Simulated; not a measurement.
Scan of Be3 (cation, charge +1), lowest doublet found (which spin is the ground state isn't settled by this scan): linear chain of 3 equally spaced Be atoms, symmetric stretch. Scanned: Be-Be spacing.

Computed with full CI/cc-pVTZ, frozen core.

Scanned values (Å): 2.05, 2.20, 2.35, 2.53, 2.75, 3.01, 3.30, 3.74, 4.18, 4.84, 5.50, 6.38, 7.48.

Problem. At which scan points does the profile have its minima and maxima, and how high do they lie?

Solution. Lower than their neighbours: 2.20 Å (0.000 eV). Higher than their neighbours: 2.05 Å (0.162 eV, end of the scan), 7.48 Å (3.350 eV, end of the scan). The whole profile spans 3.350 eV.

The scan ran from 1.54 to 7.48; beyond the range shown the relaxed coordinates jump or full CI changes its symmetry label.
